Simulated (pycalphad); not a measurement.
Source of the numbers: pycalphad with the COST 507 light-alloy database (1999); pressure 1 atm. The data set is of 1999 and partly superseded.

Molar enthalpy of Li-13.34Mg (at.%) in equilibrium (SER reference):

```tsv
T (K)	H (kJ/mol)	phases
600	10.73	LIQUID
580	10.14	LIQUID
560	9.55	LIQUID
550	9.26	LIQUID
540	8.72	LIQUID + BCC_A2
520	7.03	LIQUID + BCC_A2
500	4.90	BCC_A2 + LIQUID
490	4.01	BCC_A2
480	3.71	BCC_A2
460	3.12	BCC_A2
440	2.53	BCC_A2
420	1.96	BCC_A2
400	1.41	BCC_A2
380	0.86	BCC_A2
360	0.33	BCC_A2
340	-0.19	BCC_A2
320	-0.70	BCC_A2
300	-1.20	BCC_A2
```

Cooling from 550 K to 490 K, across the freezing range, releases 5.3 kJ/mol, or 567 J/g. The slope is 30 J/(mol K) in the liquid and 30 J/(mol K) just below the solidus, where it includes any heat of precipitation. Liquidus 545 K, solidus 495 K. Changes were sought between steps of 10 K, so a narrower field can be missed.

BCC_A2 is bcc.
